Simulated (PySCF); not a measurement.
Gas-phase reaction: 3 AlH₃ + N₂ = 3 AlH + 2 NH₃

Energies from PySCF, thermal terms from the rigid-rotor harmonic-oscillator model, ideal gas at 1 bar. † marks an energy on the PBE0/def2-TZVP geometry and frequencies; other levels use their own. CCSD(T) freezes the core. 6-31G* has spherical d functions here. All species are closed-shell singlets. B3LYP is the form with VWN-RPA correlation. AlH₃: computed as isolated molecules; such fragments, hydroxides, amides, oligomers or adducts are transient or little studied in the gas. CCSD(T) isn't extrapolated to the basis-set limit; its ΔH°(298 K) is 318.6 kJ in def2-SVP and 274.1 kJ in def2-TZVPP. The harmonic model lacks anharmonicity and excited electronic states, which grow with temperature; levels with a mode under 35 cm⁻¹ are left out.

ΔH° and ΔS° at 298 K: B3LYP/6-31G* 299 kJ, 134 J/K; B3LYP/def2-TZVP† 270 kJ, 134 J/K; BLYP/def2-TZVP† 266 kJ, 134 J/K; CCSD(T)/def2-TZVPP† 274 kJ, 134 J/K; HF/def2-TZVP† 329 kJ, 134 J/K.

Question: With the heat capacities included, give log10 K (1 bar) at 500, 600, 1000, 1600, 2500 K from B3LYP/6-31G*, B3LYP/def2-TZVP†, BLYP/def2-TZVP†, CCSD(T)/def2-TZVPP†, HF/def2-TZVP†.

Answer: 
```csv
T (K),B3LYP/6-31G*,B3LYP/def2-TZVP†,BLYP/def2-TZVP†,CCSD(T)/def2-TZVPP†,HF/def2-TZVP†
500,-24.3,-21.2,-20.8,-21.6,-27.4
600,-19.1,-16.6,-16.2,-16.9,-21.7
1000,-9.0,-7.4,-7.2,-7.6,-10.5
1600,-3.5,-2.5,-2.4,-2.7,-4.5
2500,-0.5,0.2,0.3,0.1,-1.0
```
